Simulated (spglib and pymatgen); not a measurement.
Film: Ba2SmReO6, Fm-3m (No. 225), a = b = c = 8.5715 Å, α = β = γ = 90.00°.

Substrate: Cu, Fm-3m (No. 225), a = b = c = 3.5774 Å, α = β = γ = 90.00°; face (001).

### Question
How well do low-index faces of Ba2SmReO6 match Cu (001)? Give a small common cell within about 3 % in length and 1 % in angle.

### Answer
This is not unique; one that fits is lattice matching after Zur and McGill, cells up to 250 Å², about 3 % in length and 1 % in angle, strain as put on the film; geometry alone, chemistry at the interface ignored.

```tsv
film face	film meshes	substrate meshes	area (Å²)	side 1 (Å)	side 2 (Å)	angle (°)	strain 1 (%)	strain 2 (%)
(001)	5	29	185.6	13.62	13.62	90.0	+0.5	+0.5
(110)	none	–	–	–	–	–	–	–
(111)	6	30	192.0	10.73	17.89	90.0	+2.2	-1.6
(211)	none	–	–	–	–	–	–	–
```

Cu: Structure: Materials Project mp-30, relaxed with DFT.

Structure: Materials Project mp-13929, relaxed with DFT. Worked out with spglib and pymatgen to 0.01 Å.
